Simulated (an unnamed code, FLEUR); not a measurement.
An unnamed-code input for a self-consistent single point of Li2S (P1, 3 atoms in the cell) (DFT, PBE, plane waves, default PAW files):

Input for the unnamed code:
```yaml
# Li2S
crystal:
  lattice:
    - [0.000000, 2.802800, 2.802800]
    - [2.802800, 0.000000, 2.802800]
    - [2.802800, 2.802800, 0.000000]
  atoms:
    - { symbol: Li, position: [0.249692, 0.216072, 0.258652] }
    - { symbol: Li, position: [0.731560, 0.759437, 0.728721] }
    - { symbol: S, position: [0.018748, 0.024491, 0.012627] }
kpoints:
  mp_grid: { grid: [5, 5, 5] }
hamiltonian:
  xc: pbe
  pseudopotentials: { kind: paw }
scf:
  occupations: { method: fermi_dirac, width: 0.0015 Ry }
output:
  forces: true
  eigenvalues: true
  stress: true
```

Question: Give the FLEUR input for the same structure, mesh, smearing and functional.

Answer: One input that does it (others would too):

Input of the input generator:

```
Li2S
&input film=f /
0.0000000000 5.2965243821 5.2965243821
5.2965243821 -0.0000000000 5.2965243821
5.2965243821 5.2965243821 -0.0000000000
1.0
1.0 1.0 1.0

3
3 0.2496920000 0.2160720000 0.2586520000
3 0.7315600000 0.7594370000 0.7287210000
16 0.0187480000 0.0244910000 0.0126270000

&comp jspins=1 /
&kpt div1=5 div2=5 div3=5 /
&end /
```

```xml
<?xml version="1.0" encoding="UTF-8" standalone="no"?>
<fleurInput fleurInputVersion="0.39">
   <comment>
      Li2S                                                                                                
   </comment>
   <calculationSetup>
      <cutoffs Kmax="4.5" Gmax="13.5" GmaxXC="13.5" numbands="0"/>
      <scfLoop itmax="80" minDistance="0.00001" maxIterBroyd="99" imix="Anderson" alpha="0.05" precondParam="0.0" spinf="2.0"/>
      <coreElectrons ctail="T" frcor="F" kcrel="0" coretail_lmax="0"/>
      <xcFunctional name="pbe" relativisticCorrections="F"/>
      <magnetism jspins="1"/>
      <soc l_soc="F" theta="0.0" phi="0.0" spav="F"/>
      <expertModes spex="0" secvar="F"/>
      <geometryOptimization l_f="T" forcealpha="1.0" forcemix="BFGS" epsdisp="0.00001" epsforce="0.00001"/>
      <ldaU l_linMix="F" mixParam="0.05" spinf="1.0"/>
   </calculationSetup>
   <cell>
      <bzIntegration valenceElectrons="8.0" mode="hist" fermiSmearingEnergy="0.00073499">
         <kPointListSelection listName="default-1"/>
         <!-- k-points included here -->
         <xi:include xmlns:xi="http://www.w3.org/2001/XInclude" href="kpts.xml"> </xi:include>
      </bzIntegration>
      <!-- symmetry operations included here -->
      <xi:include xmlns:xi="http://www.w3.org/2001/XInclude" href="sym.xml"> </xi:include>
      <bulkLattice scale="1.0">
         <bravaisMatrix>
            <row-1>    0.0000000000000000     5.2965243821000003     5.2965243821000003</row-1>
            <row-2>    5.2965243821000003     0.0000000000000000     5.2965243821000003</row-2>
            <row-3>    5.2965243821000003     5.2965243821000003     0.0000000000000000</row-3>
         </bravaisMatrix>
      </bulkLattice>
   </cell>
   <atomSpecies>
      <species name="Lithium (Li)" element="Li" atomicNumber="3">
         <mtSphere radius="1.77" gridPoints="625" logIncrement="0.016"/>
         <atomicCutoffs lmax="8" lnonsphr="6"/>
         <electronConfig flipSpins="F">
            <coreConfig>(1s1/2)</coreConfig>
            <valenceConfig>(2s1/2)</valenceConfig>
            <stateOccupation state="(2s1/2)" spinUp="0.5" spinDown="0.5"/>
         </electronConfig>
         <energyParameters s="2" p="2" d="3" f="4"/>
      </species>
      <species name="Sulfur (S)" element="S" atomicNumber="16">
         <mtSphere radius="2.04" gridPoints="721" logIncrement="0.016"/>
         <atomicCutoffs lmax="8" lnonsphr="6"/>
         <electronConfig flipSpins="F">
            <coreConfig>(1s1/2) (2s1/2) (2p1/2) (2p3/2)</coreConfig>
            <valenceConfig>(3s1/2) (3p1/2) (3p3/2)</valenceConfig>
            <stateOccupation state="(3p1/2)" spinUp="0.6666666666667" spinDown="0.6666666666667"/>
            <stateOccupation state="(3p3/2)" spinUp="1.3333333333333" spinDown="1.3333333333333"/>
         </electronConfig>
         <energyParameters s="3" p="3" d="3" f="4"/>
      </species>
   </atomSpecies>
   <atomGroups>
      <atomGroup species="Lithium (Li)">
         <relPos label="                   1">.2496920000 .2160720000 .2586520000</relPos>
         <force calculate="T" relaxXYZ="TTT"/>
      </atomGroup>
      <atomGroup species="Lithium (Li)">
         <relPos label="                   2">-.2684400000 -.2405630000 -.2712790000</relPos>
         <force calculate="T" relaxXYZ="TTT"/>
      </atomGroup>
      <atomGroup species="Sulfur (S)">
         <relPos label="                   3">.0187480000 .0244910000 .0126270000</relPos>
         <force calculate="T" relaxXYZ="TTT"/>
      </atomGroup>
   </atomGroups>
   <output dos="F" band="F" slice="F">
      <checks vchk="F" cdinf="F"/>
      <bandDOS minEnergy="-.5*Htr" maxEnergy="0.5*Htr" sigma="0.015" storeEVData="T"/>
      <vacuumDOS vacdos="F" integ="F" star="F" nstars="0" locx1="0.0" locy1="0.0" locx2="0.0" locy2="0.0" nstm="0" tworkf="0.0"/>
      <unfoldingBand unfoldBand="F" supercellX="1" supercellY="1" supercellZ="1"/>
      <plotting iplot="0" polar="F">
         <plot TwoD="T" vec1="  1.0  0.0  0.0" vec2="  0.0  1.0  0.0" vec3="  0.0  0.0  1.0" zero="  0.0  0.0  0.0" file="plot"/>
      </plotting>
      <chargeDensitySlicing numkpt="0" minEigenval="0.0" maxEigenval="0.0" nnne="0" pallst="F"/>
      <specialOutput eonly="F"/>
      <magneticCircularDichroism mcd="F" energyLo="-10.0" energyUp="0.0"/>
   </output>
  <!-- We include the file relax.xml here to enable relaxations (see documentation) -->
  <xi:include xmlns:xi="http://www.w3.org/2001/XInclude" href="relax.xml"> <xi:fallback/> </xi:include>
</fleurInput>
```

Basis settings and potentials, where a program has them, do not carry over. This input uses DFT, PBE, all-electron FLAPW (FLEUR), scalar-relativistic valence. The width in Ry is rounded to four decimals.

The starting cell has typed, rounded lattice constants, without a prior relaxation at this level. Its atoms were displaced at random from the sites of space group no. 225. For this run, on top of that: lattice scaled by 0.98.
